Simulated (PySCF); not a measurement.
Gas-phase reaction: 2 GaH + 3 SF₂ = 2 GaF₃ + 3 S + H₂

Energies from PySCF, thermal terms from the rigid-rotor harmonic-oscillator model, ideal gas at 1 bar. † marks an energy on the PBE0/def2-TZVP geometry and frequencies. CCSD(T) freezes the core. Open shells (unrestricted): S (multiplicity 3, electronic degeneracy 9); the rest are closed-shell singlets. Spin-orbit splitting is ignored; it lowers the true energy and changes the entropy of S. B3LYP is the form with VWN-RPA correlation. Ga: all electrons, no relativistic terms. GaH: computed as isolated molecules; such fragments, hydroxides, amides, oligomers or adducts are transient or little studied in the gas. CCSD(T) isn't extrapolated to the basis-set limit; its ΔH°(298 K) is -792.7 kJ in def2-SVP and -599.0 kJ in def2-TZVPP. The harmonic model lacks anharmonicity and excited electronic states, which grow with temperature; levels with a mode under 35 cm⁻¹ are left out.

ΔH° and ΔS° at 298 K: B3LYP/def2-TZVP† -430 kJ, 54 J/K; BLYP/def2-TZVP† -366 kJ, 54 J/K; CCSD(T)/def2-TZVPP† -599 kJ, 54 J/K; M06-2X/def2-TZVP† -519 kJ, 54 J/K.

Question: With the heat capacities included, give log10 K (1 bar) at 600, 800, 1000, 1200, 1600 K from B3LYP/def2-TZVP†, BLYP/def2-TZVP†, CCSD(T)/def2-TZVPP†, M06-2X/def2-TZVP†.

Answer: 
| T (K) | B3LYP/def2-TZVP† | BLYP/def2-TZVP† | CCSD(T)/def2-TZVPP† | M06-2X/def2-TZVP† |
|---|---|---|---|---|
| 600 | 40.6 | 35.0 | 55.3 | 48.3 |
| 800 | 31.5 | 27.3 | 42.5 | 37.3 |
| 1000 | 26.0 | 22.7 | 34.8 | 30.7 |
| 1200 | 22.4 | 19.7 | 29.8 | 26.3 |
| 1600 | 18.0 | 15.9 | 23.5 | 20.9 |
